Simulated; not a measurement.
Subject: the energy change from cell B to cell A (Si taken out). Reaction: cell B → cell A + Si (diamond). The sign is products less reactants.

Cell A: a cell of composition Si39, 2.24 g/cm³, strained in plane, with a, b and their angle held at those of Si (diamond, Fd-3m); spin state with PBE: run without spin, k-point mesh 4×3×2.
```yaml
crystal:
  lattice:
    - [5.46799, 0.00000, 0.13683]
    - [0.00000, 8.64837, 0.00000]
    - [0.43529, 0.00000, 17.16160]
  atoms:
    - { symbol: Si, position: [0.34713, 0.60316, 0.17223] }
    - { symbol: Si, position: [0.34015, 0.00239, 0.27088] }
    - { symbol: Si, position: [0.32460, 0.80549, 0.47497] }
    - { symbol: Si, position: [0.63904, 0.43595, 0.10723] }
    - { symbol: Si, position: [0.53835, 0.59390, 0.41975] }
    - { symbol: Si, position: [0.85934, 0.89753, 0.12084] }
    - { symbol: Si, position: [0.82751, 0.30024, 0.21463] }
    - { symbol: Si, position: [0.04073, 0.65428, 0.08325] }
    - { symbol: Si, position: [0.10665, 0.10083, 0.17142] }
    - { symbol: Si, position: [0.08971, 0.89756, 0.37077] }
    - { symbol: Si, position: [0.02473, 0.30276, 0.47517] }
    - { symbol: Si, position: [0.83103, 0.69560, 0.32345] }
    - { symbol: Si, position: [0.82835, 0.09420, 0.41845] }
    - { symbol: Si, position: [0.07868, 0.49190, 0.26847] }
    - { symbol: Si, position: [0.34432, 0.22051, 0.06885] }
    - { symbol: Si, position: [0.28996, 0.39792, 0.37180] }
    - { symbol: Si, position: [0.66665, 0.04505, 0.02499] }
    - { symbol: Si, position: [0.59456, 0.80347, 0.22286] }
    - { symbol: Si, position: [0.57047, 0.20350, 0.32283] }
    - { symbol: Si, position: [0.04335, 0.39792, 0.67819] }
    - { symbol: Si, position: [0.99316, 0.00239, 0.77911] }
    - { symbol: Si, position: [0.98899, 0.22051, 0.98114] }
    - { symbol: Si, position: [0.79496, 0.59390, 0.63024] }
    - { symbol: Si, position: [0.69427, 0.43595, 0.94276] }
    - { symbol: Si, position: [0.50496, 0.09420, 0.63154] }
    - { symbol: Si, position: [0.50228, 0.69560, 0.72653] }
    - { symbol: Si, position: [0.30858, 0.30276, 0.57482] }
    - { symbol: Si, position: [0.24360, 0.89756, 0.67921] }
    - { symbol: Si, position: [0.22666, 0.10083, 0.87856] }
    - { symbol: Si, position: [0.29258, 0.65428, 0.96674] }
    - { symbol: Si, position: [0.66665, 0.44841, 0.52499] }
    - { symbol: Si, position: [0.50580, 0.30024, 0.83536] }
    - { symbol: Si, position: [0.47397, 0.89753, 0.92914] }
    - { symbol: Si, position: [0.25463, 0.49190, 0.78151] }
    - { symbol: Si, position: [0.00871, 0.80549, 0.57501] }
    - { symbol: Si, position: [0.98618, 0.60316, 0.87775] }
    - { symbol: Si, position: [0.66665, 0.95134, 0.52499] }
    - { symbol: Si, position: [0.76284, 0.20350, 0.72715] }
    - { symbol: Si, position: [0.73875, 0.80347, 0.82713] }
```

Cell B: a cell of composition Si40, 2.26 g/cm³, strained in plane, with a, b and their angle held at those of Si (diamond, Fd-3m); spin state with PBE: run without spin, k-point mesh 4×3×2.
```yaml
crystal:
  lattice:
    - [5.46971, 0.00000, 0.00000]
    - [0.00000, 8.64837, 0.00000]
    - [0.00000, 0.00000, 17.43731]
  atoms:
    - { symbol: Si, position: [0.26820, 0.59964, 0.17749] }
    - { symbol: Si, position: [0.30937, 0.00000, 0.27499] }
    - { symbol: Si, position: [0.31490, 0.80814, 0.47552] }
    - { symbol: Si, position: [0.51724, 0.40295, 0.12826] }
    - { symbol: Si, position: [0.51723, 0.59705, 0.42173] }
    - { symbol: Si, position: [0.81611, 0.90295, 0.12826] }
    - { symbol: Si, position: [0.78917, 0.29853, 0.22276] }
    - { symbol: Si, position: [0.01843, 0.69186, 0.07446] }
    - { symbol: Si, position: [0.06513, 0.09964, 0.17749] }
    - { symbol: Si, position: [0.06512, 0.90036, 0.37250] }
    - { symbol: Si, position: [0.01841, 0.30815, 0.47552] }
    - { symbol: Si, position: [0.66668, 0.54697, 0.02499] }
    - { symbol: Si, position: [0.78917, 0.70147, 0.32723] }
    - { symbol: Si, position: [0.81610, 0.09706, 0.42173] }
    - { symbol: Si, position: [0.02396, 0.50000, 0.27499] }
    - { symbol: Si, position: [0.31492, 0.19186, 0.07447] }
    - { symbol: Si, position: [0.26820, 0.40036, 0.37250] }
    - { symbol: Si, position: [0.66668, 0.04697, 0.02499] }
    - { symbol: Si, position: [0.54416, 0.79853, 0.22275] }
    - { symbol: Si, position: [0.54416, 0.20147, 0.32723] }
    - { symbol: Si, position: [0.06513, 0.40036, 0.67749] }
    - { symbol: Si, position: [0.02396, 0.00000, 0.77499] }
    - { symbol: Si, position: [0.01843, 0.19186, 0.97552] }
    - { symbol: Si, position: [0.81610, 0.59705, 0.62826] }
    - { symbol: Si, position: [0.81611, 0.40295, 0.92173] }
    - { symbol: Si, position: [0.51722, 0.09705, 0.62826] }
    - { symbol: Si, position: [0.54416, 0.70147, 0.72276] }
    - { symbol: Si, position: [0.31490, 0.30814, 0.57446] }
    - { symbol: Si, position: [0.26820, 0.90036, 0.67749] }
    - { symbol: Si, position: [0.26821, 0.09964, 0.87250] }
    - { symbol: Si, position: [0.31492, 0.69185, 0.97552] }
    - { symbol: Si, position: [0.66666, 0.45303, 0.52499] }
    - { symbol: Si, position: [0.54416, 0.29853, 0.82723] }
    - { symbol: Si, position: [0.51724, 0.90294, 0.92173] }
    - { symbol: Si, position: [0.30937, 0.50000, 0.77499] }
    - { symbol: Si, position: [0.01841, 0.80814, 0.57447] }
    - { symbol: Si, position: [0.06514, 0.59964, 0.87250] }
    - { symbol: Si, position: [0.66666, 0.95303, 0.52499] }
    - { symbol: Si, position: [0.78917, 0.20147, 0.72275] }
    - { symbol: Si, position: [0.78918, 0.79853, 0.82723] }
```

Reference: Si (diamond, Fd-3m), 2 atoms in the cell, the relaxed perfect crystal repeated, atoms not moved again, k-point mesh 4×3×25 on the run's own vectors.

All numbers come from an electronic-structure code, plane waves with PAW, its PAW set soft_1, cutoff 420 eV, 500 eV for r2SCAN. The structures are at rest with PBE, within the held lattices; other levels are single points on them. HSE06 runs on coarser k-point meshes, mended by the PBE difference between the two meshes. Some cells are metallic or hold partly filled levels, where a hybrid on a coarse mesh is less sure. Neutral cells; Fermi-Dirac smearing of at most 0.05 eV in the solids, energies taken to zero width. The lattices are those relaxed with PBE or held as stated, so at other levels the solids can be strained, which adds to the spread. Larger cells are relaxed from a start prepared with the learned potential CHGNet, on a coarser mesh till forces fall under 0.03 eV/Å, which some starts already meet. A dispersion term (D3(BJ), or D4 for r2SCAN) was computed beside these levels and is taken off wherever the name lacks it. Space groups of crystals are read within 0.01 Å. Nuclei at rest; no vibrational terms. The structures are the rest points that the relaxations reached, not proven lowest. No correction for cell size. Cell B has symmetry Pcca within 0.02 Å and got no random move, so less symmetric positions, which may lie lower, weren't tried.

Task: Predict the value from r2SCAN.

Result: 2.57 eV, for cell B → cell A + Si (diamond).

Task: How does the value move with the functional?

Result: 
| Level | value (eV) | less r2SCAN |
|---|---|---|
| PBE | 2.19 | -0.38 |
| HSE06 | 2.77 | 0.20 |

The levels shown span 0.58 eV, from PBE (2.19) to HSE06 (2.77).
